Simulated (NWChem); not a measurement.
Molecule: C3H6Se; SMILES [SeH]C1CC1

```xyz
10

Se    -0.0348    -1.0297    -0.0438
C      0.0486     0.8072     0.5822
C     -0.7869     1.8304    -0.1533
C      0.7189     1.8789    -0.2433
H      1.4071    -1.3189     0.1839
H      0.1010     0.8985     1.6789
H     -1.3115     2.5869     0.4512
H     -1.3405     1.4980    -1.0457
H      1.1847     1.5738    -1.1931
H      1.2568     2.6726     0.2997
```
Atoms are numbered in this order, from 1.

Program: NWChem. Pople sets run with spherical d functions. Coordinates come from a PBE-D3(BJ)/def2-SVP optimisation. Ions are spin-unrestricted doublets at the neutral geometry; other ion states weren't tried. Functional: LC-ωPBE (HJS hole) with 6-31G*; rows give the range parameter ω in 1/bohr.

| range parameter (1/bohr) | vertical ionisation energy, ΔSCF (eV) | −ε(HOMO) (eV) | ΔSCF minus −ε(HOMO) (eV) |
|---|---|---|---|
| 0.05 | 8.49 | 5.93 | 2.56 |
| 0.10 | 8.53 | 6.65 | 1.88 |
| 0.20 | 8.66 | 7.80 | 0.86 |
| 0.30 | 8.78 | 8.59 | 0.19 |
| 0.60 | ___ | ___ | ___ |

Some entries are withheld; supply them.


- 0.60, vertical ionisation energy, ΔSCF (eV): 8.93
- 0.60, −ε(HOMO) (eV): 9.68
- 0.60, ΔSCF minus −ε(HOMO) (eV): -0.75
